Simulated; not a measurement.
VSi$_{2}$ in I4/mmm

Space group I4/mmm (No. 139); a = b = 3.1107 Å, c = 7.7532 Å, α = β = γ = 90.00°

| atom | site | symmetry | x | y | z |
|---|---|---|---|---|---|
| V | 2a | 4/mmm | 0.0000 | 0.0000 | 0.0000 |
| Si | 4e | 4mm | 0.0000 | 0.0000 | 0.3356 |

**Question.** Describe the stacking of atomic layers parallel to (101) and the surface mesh of an ideal cut.

**Answer.** Surface mesh 3.111 Å × 4.457 Å, angle 110.4°, area 12.99 Å². The stacking repeats (up to a lateral shift) every 2.887 Å. Layers (atoms within 0.1 Å grouped), per mesh:

| layer | height (Å) | atoms | gap to next (Å) |
|---|---|---|---|
| 1 | 0.00 | Si | 0.95 |
| 2 | 0.95 | Si | 0.97 |
| 3 | 1.92 | V | 0.97 |

Cell and atoms are relaxed ones (PBEsol, not spin-polarised, no dispersion term). This is a model phase: the elements were set into a structure type, and it need not exist. (spglib and pymatgen; tolerance 0.01 Å.)
